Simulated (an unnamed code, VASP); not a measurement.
# Ti3W (random alloy of the bcc W-Ti line, x = 0.75): VASP beside the unnamed code, part 2 of 2

Wanted: the spread between two codes on one cell, functional and k mesh. Of the first pair: The structure shown is the start of the unnamed-code relaxation below; VASP solves that cell, so the two are compared at the walk's first step.

VASP 6.6.1 and the unnamed code.

So far: The structure; the unnamed code: relaxation, PBE.

## (3) VASP: single point, PBE, start cell, pair 1

Level of this step: PBE; plane waves and PAW (W, Ti_sv) (VASP).

The same cell, functional, mesh and smearing now go to VASP, with its own data sets.

Lines of VASP's logs that name or quote its potential files are left out.

Input file INCAR:

```
SYSTEM = Ti3W
PREC = Accurate
ENCUT = 520
EDIFF = 1E-06
NELM = 120
ISMEAR = -1
SIGMA = 0.1
LREAL = Auto
ALGO = Normal
GGA = PE
NBANDS = 392
LASPH = .TRUE.
LORBIT = 11
LWAVE = .FALSE.
LCHARG = .FALSE.
ISIF = 2
GGA_COMPAT = .FALSE.
KPAR = 8
```

Input file POSCAR:

```
Ti3W
1.0
   12.9350000000      0.0000000000      0.0000000000
    0.0000000000     12.9350000000      0.0000000000
    0.0000000000      0.0000000000      6.4675000000
W Ti
16 48
Direct
    0.0025125628      0.9990490916      0.9983764979
    0.0026981059      0.9988171627      0.5009972942
    0.1246076537      0.1272593738      0.7436258214
    0.9994974874      0.2494085814      0.0035098570
    0.0000695787      0.2509006571      0.4966061075
    0.1240201005      0.8752995748      0.7564901430
    0.2496791651      0.0009122536      0.5025898724
    0.2502512563      0.5013529184      0.0009741013
    0.3718670274      0.6245303440      0.2525550831
    0.2503594898      0.5011828373      0.4993119443
    0.3755778894      0.8751913413      0.2534827986
    0.2518515655      0.7502899111      0.4988326247
    0.5006184770      0.0009199845      0.4966061075
    0.6280402010      0.6221337457      0.2538229610
    0.5025202938      0.5005179745      0.4962968690
    0.5012369540      0.7500734441      0.4994201778
    0.1233397758      0.1263393893      0.2428759181
    0.1233011210      0.3747274836      0.2472825667
    0.1267723232      0.3763896405      0.7515423270
    0.0013915733      0.4989408581      0.9996134519
    0.1235485118      0.6245921917      0.2516428295
    0.9989331272      0.4993892540      0.4978739853
    0.1236876691      0.6239582528      0.7499652107
    0.9982682644      0.7503594898      0.0051333591
    0.1261538462      0.8746965597      0.2472671048
    0.9988403556      0.7526169308      0.5001623502
    0.2501894086      0.0009509084      0.0009277155
    0.3744568999      0.1232315423      0.2489215307
    0.3764437572      0.1254425976      0.7527328952
    0.2488287592      0.2519366061      0.0015925783
    0.3745419405      0.3757634325      0.2497719366
    0.2517510630      0.2523463471      0.5067645922
    0.3728411287      0.3727715501      0.7484344801
    0.3746888288      0.6252879784      0.7512640124
    0.2503131040      0.7501816776      0.9979281020
    0.3740085041      0.8756474681      0.7502435253
    0.4994665636      0.0000695787      0.9980827213
    0.6260765365      0.1243138771      0.2537920371
    0.6252570545      0.1261538462      0.7470429068
    0.4995902590      0.2500502513      0.9957479706
    0.6254889834      0.3763123309      0.2473444144
    0.5005411674      0.2479706223      0.4998840356
    0.6224971009      0.3767298029      0.7512640124
    0.4999613452      0.4988017008      0.0039427909
    0.6263316583      0.6247236181      0.7481252416
    0.4980981832      0.7508465404      0.0024429842
    0.6240432934      0.8758020874      0.2464630847
    0.6248395825      0.8763432547      0.7523154233
    0.7508233475      0.0002087360      0.0002473908
    0.8759567066      0.1253575570      0.2521066873
    0.7495168148      0.9962427522      0.5032083494
    0.8783764979      0.1256822574      0.7496868960
    0.7497873985      0.2498183224      0.0000463858
    0.8732663317      0.3742017781      0.2469269424
    0.7503826826      0.2495400077      0.5015229996
    0.8747274836      0.3765287978      0.7506609973
    0.7533900271      0.4970699652      0.9980054117
    0.8763896405      0.6289137998      0.2492307692
    0.7500734441      0.4996521067      0.5041206030
    0.8745574024      0.6260533436      0.7490065713
    0.7480324700      0.7504831852      0.0015616544
    0.8770003865      0.8748279861      0.2480865868
    0.7508697333      0.7503672207      0.5008735988
    0.8748898338      0.8767916506      0.7511403170
```

Input file KPOINTS:

```
Automatic mesh
0
Gamma
2 2 3
0 0 0
```

PAW data sets: W and Ti_sv (PBE family, release 64).

Started as:

```bash
mpirun -np 8 vasp_std
```

Numbers of over 12 decimals in the logs are rounded to 6 here.

Output:

```text
[banner, memory and clock lines left out]
running    8 mpi-ranks, on    1 nodes
[...]
|                                                                             |
|           W    W    AA    RRRRR   N    N  II  N    N   GGGG   !!!           |
|           W    W   A  A   R    R  NN   N  II  NN   N  G    G  !!!           |
|           W    W  A    A  R    R  N N  N  II  N N  N  G       !!!           |
|           W WW W  AAAAAA  RRRRR   N  N N  II  N  N N  G  GGG   !            |
|           WW  WW  A    A  R   R   N   NN  II  N   NN  G    G                |
|           W    W  A    A  R    R  N    N  II  N    N   GGGG   !!!           |
|                                                                             |
|     For optimal performance we recommend to set                             |
|       NCORE = 2 up to number-of-cores-per-socket                            |
|     NCORE specifies how many cores store one orbital (NPAR=cpu/NCORE).      |
|     This setting can greatly improve the performance of VASP for DFT.       |
|     The default, NCORE=1 might be grossly inefficient on modern             |
|     multi-core architectures or massively parallel machines. Do your        |
|     Unfortunately you need to use the default for GW and RPA                |
|     calculations (for HF NCORE is supported but not extensively tested      |
|     yet).                                                                   |
|                                                                             |

 LDA part: xc-table for (Slater+PW92), standard interpolation
 POSCAR, INCAR and KPOINTS ok, starting setup
[...]
entering main loop
       N       E                     dE             d eps       ncg     rms          rms(c)
DAV:   1     0.100487198613E+05    0.10049E+05   -0.32034E+05  6336   0.207E+03
DAV:   2     0.998393197902E+03   -0.90503E+04   -0.88920E+04  6272   0.672E+02
DAV:   3    -0.356707862938E+03   -0.13551E+04   -0.12938E+04  9472   0.220E+02
DAV:   4    -0.612885233644E+03   -0.25618E+03   -0.24669E+03  9408   0.771E+01
[...]
DAV:  30    -0.580878109113E+03   -0.36616E-05   -0.34004E-05  8232   0.232E-02    0.156E-02
DAV:  31    -0.580878110659E+03   -0.15465E-05   -0.14750E-05  7096   0.167E-02    0.798E-03
DAV:  32    -0.580878111379E+03   -0.71985E-06   -0.49912E-06  5896   0.867E-03
   1 F= -.58087811E+03 E0= -.57888012E+03  d E =-.399598E+01
```

Parts of OUTCAR (step 3):

```text
  Total      -22.1093706    -22.5275105    -20.2635617      0.8662244     -0.3125143      0.2561856
  in kB      -32.7354005    -33.3545035    -30.0024736      1.2825422     -0.4627124      0.3793115
  external PRESSURE =     -32.0307925 kB  Pullay stress =       0.0000000 kB

 POSITION                                       TOTAL-FORCE (eV/Angst)
 -----------------------------------------------------------------------------------
      0.03250     12.92270      6.45700         0.301860     -0.071444     -0.409722
      0.03490     12.91970      3.24020         0.150611     -0.121024      0.361562
      1.61180      1.64610      4.80940        -0.773851     -0.267999      0.076054
     12.92850      3.22610      0.02270         0.152547      0.076283     -0.500636
      0.00090      3.24540      3.21180         0.101684     -0.161444      0.358277
      1.60420     11.32200      4.89260         0.169509      0.459779     -0.942920
      3.22960      0.01180      3.25050        -0.180135     -0.102855      0.097850
      3.23700      6.48500      0.00630         0.211629      0.260620      0.259241
      4.81010      8.07830      1.63340        -0.032619     -0.408939      0.579161
      3.23840      6.48280      3.22930         0.088291      0.021917     -0.149348
      4.85810     11.32060      1.63940        -0.000409      0.058763      1.021677
      3.25770      9.70500      3.22620        -0.141785      0.270011     -0.071914
      6.47550      0.01190      3.21180        -0.140865     -0.132466     -0.123068
      8.12370      8.04730      1.64160        -0.770768      0.237353      0.440074
[...]
-----------------------------------------------------------------------------------
    total drift:                               -0.058797      0.202176      0.003729

  FREE ENERGIE OF THE ION-ELECTRON SYSTEM (eV)
  ---------------------------------------------------
  free  energy   TOTEN  =      -580.8781113790 eV

  energy  without entropy=     -576.8821354197  energy(sigma->0) =     -578.88012340

[... 3 further parts left out ...]
[key lines of the parts left out:]
E-fermi :   7.8278
```

The data set W keeps the semicore shell frozen, which is cheaper and a little less accurate.

## (4) Side by side

Known differences besides the potentials themselves: the data sets hold 800 valence electrons in the unnamed code (on its default PAW (the set named soft_2) files) and 672 in VASP; the cutoff is 420 eV in the unnamed code and 520 eV in VASP (PREC = Accurate, projectors in real space). Total energies have different zeros and are not compared.

Forces on 9 of the 64 atoms, those with the largest forces and the largest differences (eV/Å; atoms numbered as in POSCAR):

| atom | unnamed code x, y, z | VASP x, y, z |
| --- | --- | --- |
| W1 | 0.242, -0.051, -0.352 | 0.302, -0.071, -0.410 |
| W6 | 0.193, 0.389, -0.924 | 0.170, 0.460, -0.943 |
| W9 | 0.020, -0.383, 0.506 | -0.033, -0.409, 0.579 |
| W11 | -0.004, 0.077, 0.920 | 0.000, 0.059, 1.022 |
| Ti29 | -0.064, -0.560, -0.721 | -0.055, -0.589, -0.738 |
| Ti33 | -0.027, 1.125, -0.234 | -0.053, 1.142, -0.241 |
| Ti50 | 0.998, -0.095, -0.008 | 1.059, -0.096, 0.014 |
| Ti54 | 0.672, -0.633, 0.120 | 0.686, -0.652, 0.110 |
| Ti56 | 0.748, -0.770, -0.017 | 0.767, -0.763, -0.018 |

The forces differ by 27 meV/Å r.m.s., which is 7.4 % of the r.m.s. force of 0.372 eV/Å (both taken over all components).

## (5) the unnamed code: relaxation, PBE

This run makes the geometry at which the two programs are then compared. The cell compared in this pair holds 1078.38 Å³, against 1082.10 Å³ for the pair before.

The structure compared here is the end of the unnamed-code relaxation.

This is the run of step 2 again, met here at its other cell.

## (6) VASP: single point, PBE, relaxed cell, pair 2

The same cell, functional, mesh and smearing now go to VASP, with its own data sets.

Edit INCAR of step 3 so:

```diff
@@ -2,3 +2,3 @@
 PREC = Accurate
-ENCUT = 520
+ENCUT = 600
 EDIFF = 1E-06
```

Input file POSCAR:

```
Ti3W
1.0
   12.9046240000     -0.0010430000     -0.1188970000
   -0.0010430000     12.7853690000     -0.0013440000
   -0.0594490000     -0.0006720000      6.5365500000
W Ti
16 48
Direct
    0.0082200000      0.9973900000      0.9882300000
    0.0001800000      0.9975600000      0.5012000000
    0.1223200000      0.1244200000      0.7429000000
    0.0097000000      0.2482200000      0.9905900000
    0.0041800000      0.2486200000      0.4987500000
    0.1274500000      0.8759500000      0.7364500000
    0.2459500000      0.9985500000      0.4950200000
    0.2526000000      0.5053600000      0.0024300000
    0.3718000000      0.6246000000      0.2533300000
    0.2519500000      0.5000300000      0.4883800000
    0.3733900000      0.8748600000      0.2609200000
    0.2513000000      0.7520900000      0.4879900000
    0.4955800000      0.9979300000      0.5044300000
    0.6192400000      0.6257000000      0.2634900000
    0.5000400000      0.5036900000      0.4995200000
    0.4983500000      0.7482400000      0.4964600000
    0.1220500000      0.1231100000      0.2468800000
    0.1253400000      0.3757200000      0.2440100000
    0.1264800000      0.3773000000      0.7437400000
    0.0038000000      0.5076000000      0.9646800000
    0.1281900000      0.6213100000      0.2545700000
    0.9883200000      0.5070600000      0.5150400000
    0.1425100000      0.6207600000      0.7251800000
    0.0099700000      0.7490800000      0.9658000000
    0.1223600000      0.8762000000      0.2501200000
    0.9979200000      0.7475000000      0.5211600000
    0.2508700000      0.9949600000      0.9985000000
    0.3758500000      0.1250100000      0.2682000000
    0.3709400000      0.1080400000      0.7344800000
    0.2534100000      0.2470100000      0.9807500000
    0.3727700000      0.3786800000      0.2593000000
    0.2481000000      0.2476100000      0.5165300000
    0.3676300000      0.3929000000      0.7511900000
    0.3761200000      0.6258500000      0.7390000000
    0.2519100000      0.7531600000      0.9989200000
    0.3755400000      0.8740100000      0.7379100000
    0.4977900000      0.9969000000      0.0086100000
    0.6081000000      0.1296000000      0.2810000000
    0.6323800000      0.1180700000      0.7341000000
    0.5001700000      0.2481300000      0.9886900000
    0.6094100000      0.3701200000      0.2835400000
    0.4885000000      0.2526400000      0.5546200000
    0.6308000000      0.3815500000      0.7375700000
    0.5023300000      0.5054100000      0.0143600000
    0.6252700000      0.6235000000      0.7496400000
    0.4987200000      0.7499300000      0.0136700000
    0.6144700000      0.8777300000      0.2846500000
    0.6247400000      0.8765400000      0.7351300000
    0.7432900000      0.0044800000      0.0246600000
    0.8935500000      0.1272000000      0.2374400000
    0.7585300000      0.0040700000      0.4708700000
    0.8797200000      0.1239300000      0.7530300000
    0.7427800000      0.2481700000      0.0214200000
    0.8945200000      0.3691800000      0.2328300000
    0.7595900000      0.2502300000      0.4760900000
    0.8789400000      0.3627500000      0.7575200000
    0.7415100000      0.4928700000      0.0328800000
    0.8839900000      0.6314200000      0.2202200000
    0.7525300000      0.5032700000      0.4837100000
    0.8546600000      0.6292100000      0.7781600000
    0.7355100000      0.7575600000      0.0299800000
    0.8883100000      0.8747800000      0.2336100000
    0.7508600000      0.7437200000      0.4838700000
    0.8746400000      0.8842100000      0.7604100000
```

KPOINTS is that of step 3.

Started as:

```bash
mpirun -np 8 vasp_std
```

Output:

```text
[banner, memory and clock lines left out]
running    8 mpi-ranks, on    1 nodes
[...]
[... a notice as in an earlier step ...]

 LDA part: xc-table for (Slater+PW92), standard interpolation
 POSCAR, INCAR and KPOINTS ok, starting setup
[...]
entering main loop
       N       E                     dE             d eps       ncg     rms          rms(c)
DAV:   1     0.106709206395E+05    0.10671E+05   -0.34574E+05  6320   0.227E+03
DAV:   2     0.109899949705E+04   -0.95719E+04   -0.94101E+04  6272   0.716E+02
DAV:   3    -0.334303582388E+03   -0.14333E+04   -0.13662E+04  9400   0.231E+02
DAV:   4    -0.615304270314E+03   -0.28100E+03   -0.27180E+03  9536   0.807E+01
[...]
DAV:  29    -0.583653794769E+03    0.29599E-06   -0.45972E-05  8456   0.261E-02    0.132E-02
DAV:  30    -0.583653794379E+03    0.38903E-06   -0.20003E-05  8272   0.176E-02    0.956E-03
DAV:  31    -0.583653794396E+03   -0.16444E-07   -0.90273E-06  6664   0.109E-02
   1 F= -.58365379E+03 E0= -.58205913E+03  d E =-.318932E+01
```

Hardware: 8 MPI ranks of AMD EPYC 7R43 (Zen 3), shared host.

From OUTCAR (step 6):

```text
  Total       -5.0119147     -4.7529867     -4.7952860      0.0094071     -0.0144974      0.0010334
  in kB       -7.4463500     -7.0616530     -7.1244983      0.0139765     -0.0215392      0.0015354
  external PRESSURE =      -7.2108338 kB  Pullay stress =       0.0000000 kB

 POSITION                                       TOTAL-FORCE (eV/Angst)
 -----------------------------------------------------------------------------------
      0.04629     12.75133      6.45730         0.059036      0.006163     -0.056343
     -0.02851     12.75384      3.27476         0.051230     -0.007367      0.056768
      1.53420      1.59013      4.84129        -0.101976     -0.005167     -0.019932
      0.06603      3.17291      6.47355         0.025090     -0.057048     -0.034345
      0.02403      3.17836      3.25927         0.041673     -0.038838      0.041546
      1.60000     11.19872      4.79751        -0.012123      0.083297     -0.065521
      3.14342     12.76624      3.20514        -0.025223     -0.047484      0.028664
      3.25904      6.46095     -0.01483         0.046402      0.040058      0.038140
      4.78223      7.98518      1.61086        -0.049148     -0.039907      0.073131
      3.22176      6.39248      3.16169         0.041728      0.042417     -0.034629
      4.80203     11.18484      1.65995        -0.006973     -0.033088      0.133847
      3.21314      9.61516      3.15888         0.064390      0.035743     -0.050835
      6.36424     12.75805      3.23697        -0.033883     -0.027226     -0.038550
      7.97474      7.99898      1.64785        -0.091705      0.010007      0.070667
[...]
-----------------------------------------------------------------------------------
    total drift:                               -0.003168     -0.000763      0.001471

  FREE ENERGIE OF THE ION-ELECTRON SYSTEM (eV)
  ---------------------------------------------------
  free  energy   TOTEN  =      -583.6537943959 eV

  energy  without entropy=     -580.4644723560  energy(sigma->0) =     -582.05913338

[... 1 part as in an earlier step ...]

[... 1 further part left out ...]
```

The run ends at a pressure of -0.72 GPa, with forces up to 0.14 eV/Å.

## (7) Differences

What differs besides the data sets and the points named for the pairs above, as far as they apply: the data sets hold 800 valence electrons in the unnamed code (on its default PAW (the set named soft_2) files) and 672 in VASP; the cutoff is 420 eV in the unnamed code and 600 eV in VASP (PREC = Accurate, projectors in real space). Total energies have different zeros and are not compared.

Compared:

| quantity | unnamed code | VASP | difference |
| --- | --- | --- | --- |
| pressure (GPa) | 0.00 | -0.72 | +0.72 |

Forces on 7 of the 64 atoms, those with the largest forces and the largest differences (eV/Å; atoms numbered as in POSCAR):

| atom | unnamed code x, y, z | VASP x, y, z |
| --- | --- | --- |
| W3 | 0.008, 0.003, 0.004 | -0.102, -0.005, -0.020 |
| W6 | 0.001, 0.002, -0.002 | -0.012, 0.083, -0.066 |
| W9 | -0.004, -0.003, 0.004 | -0.049, -0.040, 0.073 |
| W11 | 0.003, -0.007, 0.005 | -0.007, -0.033, 0.134 |
| W14 | -0.007, 0.007, -0.009 | -0.092, 0.010, 0.071 |
| W15 | 0.010, 0.001, -0.010 | 0.017, 0.069, -0.074 |
| W16 | 0.002, -0.001, 0.003 | -0.019, -0.024, -0.096 |

The forces differ by 29 meV/Å r.m.s., where the r.m.s. force is 0.008 eV/Å in the unnamed code and 0.030 eV/Å in VASP: the atoms lie near their places of rest in the unnamed code, so a percentage would say little (all taken over all components).

## (8) Outcome

```json
{"r.m.s. force difference (single point, PBE, start cell, pair 1)": "7.4 % of the r.m.s. force", "r.m.s. force difference (single point, PBE, relaxed cell, pair 2)": "29 meV/Å", "difference in pressure (single point, PBE, relaxed cell, pair 2)": "0.72 GPa"}
```

What this shows: The r.m.s. force difference is 7.4 % of the r.m.s. force (single point, PBE, start cell, pair 1), beyond the 3 % picked in this series as the mark of a large difference. The data sets hold unlike numbers of valence electrons (800 in the unnamed code and 672 in VASP), so part of the differences may come from the potentials. What causes the difference of the single point, PBE, start cell, pair 1 pair stays open here. What causes the difference of the single point, PBE, relaxed cell, pair 2 pair stays open here. Such differences can come from data sets, numerical settings and the points named under the comparisons, not from the functional's error against experiment.

[Lines on the potential files, build, host, timing and source positions are cut from VASP's logs without a mark.]

[Logs are printed without paths, hosts, clocks, repeated set-up lines and the standing remarks that a program may print on its own settings, such as how far it seeks lower states.]

[Hosts, paths, dates, database ids (printed as entryN), source tags and the programs' standing remarks are cut or masked in the printed files.]

[VASP runs that did not converge can be left out without a line of their own.]
